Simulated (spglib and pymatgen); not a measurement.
# AlCr4CuSe8: one structure

```
CELL_PARAMETERS angstrom
      0.00000     5.24322     5.24322
      5.24322     0.00000     5.24322
      5.24322     5.24322     0.00000
ATOMIC_POSITIONS crystal
  Al 0.50000 0.50000 0.50000
  Cr 0.12116 0.12116 0.12116
  Cr 0.63652 0.12116 0.12116
  Cr 0.12116 0.63652 0.12116
  Cr 0.12116 0.12116 0.63652
  Cu 0.75000 0.75000 0.75000
  Se 0.88287 0.88287 0.88287
  Se 0.35139 0.88287 0.88287
  Se 0.88287 0.35139 0.88287
  Se 0.88287 0.88287 0.35139
  Se 0.36735 0.36735 0.36735
  Se 0.89795 0.36735 0.36735
  Se 0.36735 0.89795 0.36735
  Se 0.36735 0.36735 0.89795
```

Problem. Give the reciprocal lattice vectors (with 2π) and the volume of the Brillouin zone.

Solution. rows in 1/Å:
```
-0.5992   0.5992   0.5992
 0.5992  -0.5992   0.5992
 0.5992   0.5992  -0.5992
```

Zone volume 0.8604 Å⁻³.

Problem. Reduce the Γ-centred 4×4×4 Monkhorst–Pack mesh by symmetry and time reversal: how many points are left?

Solution. 8 of 64.

Problem. Which high-symmetry points and path would a band plot use?

Solution. One answer among several that fit: the path of Hinuma et al. (seekpath, lattice type cF2): Γ–X, X–U, K–Γ, Γ–L, L–W, W–X.

```tsv
point	k1	k2	k3
Γ	0.0000	0.0000	0.0000
X	0.5000	0.0000	0.5000
U	0.6250	0.2500	0.6250
K	0.3750	0.3750	0.7500
L	0.5000	0.5000	0.5000
W	0.5000	0.2500	0.7500
```

Coordinates from mp-1229004 of the Materials Project (computed, not measured). By spglib and pymatgen, symprec 0.01 Å.
